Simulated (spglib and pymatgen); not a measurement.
Space group Cmcm (No. 63); a = 4.6173 Å, b = 17.1198 Å, c = 7.3465 Å, α = 90.00°, β = 90.00°, γ = 90.00°

| atom | site | symmetry | x | y | z |
|---|---|---|---|---|---|
| Ce | 4c | m2m | 0.0000 | 0.3823 | 0.2500 |
| In | 4a | 2/m.. | 0.0000 | 0.0000 | 0.0000 |
| In | 8f | m.. | 0.0000 | 0.1826 | 0.0464 |
| In | 4c | m2m | 0.0000 | 0.5681 | 0.2500 |
| Pd | 4c | m2m | 0.0000 | 0.7245 | 0.2500 |

### Question
Describe the stacking of atomic layers parallel to (110) and the surface mesh of an ideal cut.

### Answer
Surface mesh 7.347 Å × 8.866 Å, angle 90.0°, area 65.13 Å². The stacking repeats (up to a lateral shift) every 4.458 Å. Layers (atoms within 0.1 Å grouped), per mesh:

```csv
layer,height (Å),atoms,gap to next (Å)
1,0.00,In2,0.81
2,0.81,In2,0.41
3,1.23,Pd,0.48
4,1.70,Ce,0.22
5,1.93,In,0.61
6,2.53,In,0.22
7,2.75,Ce,0.48
8,3.23,Pd,0.41
9,3.64,In2,0.81
```

Coordinates from mp-642458 of the Materials Project (computed, not measured). Worked out with spglib and pymatgen to 0.01 Å.
